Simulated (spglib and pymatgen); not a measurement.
**SnH$_{22}$C$_{6}$(NCl$_{2}$)$_{2}$ structure problem**

Space group P-1 (No. 2); a = 6.600 Å, b = 7.423 Å, c = 8.482 Å, α = 108.86°, β = 97.50°, γ = 94.21°

| atom | site | symmetry | x | y | z |
|---|---|---|---|---|---|
| Sn | 1h | -1 | 0.5000 | 0.5000 | 0.5000 |
| H | 2i | 1 | 0.2534 | 0.7075 | 0.2105 |
| H | 2i | 1 | 0.0695 | 0.1777 | 0.8617 |
| H | 2i | 1 | 0.0625 | 0.0628 | 0.2213 |
| H | 2i | 1 | 0.1144 | 0.3749 | 0.5312 |
| H | 2i | 1 | 0.2789 | 0.4573 | 0.7332 |
| H | 2i | 1 | 0.2951 | 0.2253 | 0.5852 |
| H | 2i | 1 | 0.8311 | 0.2714 | 0.0709 |
| H | 2i | 1 | 0.0394 | 0.9251 | 0.3588 |
| H | 2i | 1 | 0.4413 | 0.7611 | 0.0051 |
| H | 2i | 1 | 0.3080 | 0.9650 | 0.0100 |
| H | 2i | 1 | 0.6244 | 0.0663 | 0.7173 |
| C | 2i | 1 | 0.0569 | 0.9189 | 0.2306 |
| C | 2i | 1 | 0.2961 | 0.8227 | 0.0222 |
| C | 2i | 1 | 0.2661 | 0.3727 | 0.5996 |
| N | 2i | 1 | 0.2546 | 0.8420 | 0.1950 |
| Cl | 2i | 1 | 0.2551 | 0.4107 | 0.1999 |
| Cl | 2i | 1 | 0.6494 | 0.1657 | 0.3961 |

**Question.** List the spots of the zero-order Laue zone for the beam along [112].

**Answer.** one of each Friedel pair, out to 0.66 1/Å (kinematic intensities, thin crystal, no double diffraction; above 0.5 % of the strongest):

```csv
hkl,g (1/Å),d (Å),I (%)
1 -1 0,0.197,5.073,4.9
1 1 -1,0.217,4.606,33
0 2 -1,0.272,3.679,76
2 0 -1,0.313,3.193,3.1
2 -2 0,0.394,2.537,83
1 -3 1,0.422,2.368,34
2 2 -2,0.434,2.303,100
1 3 -2,0.451,2.219,8.8
3 -1 -1,0.476,2.100,0.6
3 1 -2,0.502,1.994,6.0
0 4 -2,0.544,1.840,46
3 -3 0,0.591,1.691,22
4 0 -2,0.626,1.596,3.7
3 3 -3,0.651,1.535,8.9
2 4 -3,0.653,1.531,11
4 -2 -1,0.658,1.519,2.6
```

Coordinates from mp-983519 of the Materials Project (computed, not measured). (spglib and pymatgen; tolerance 0.01 Å.)
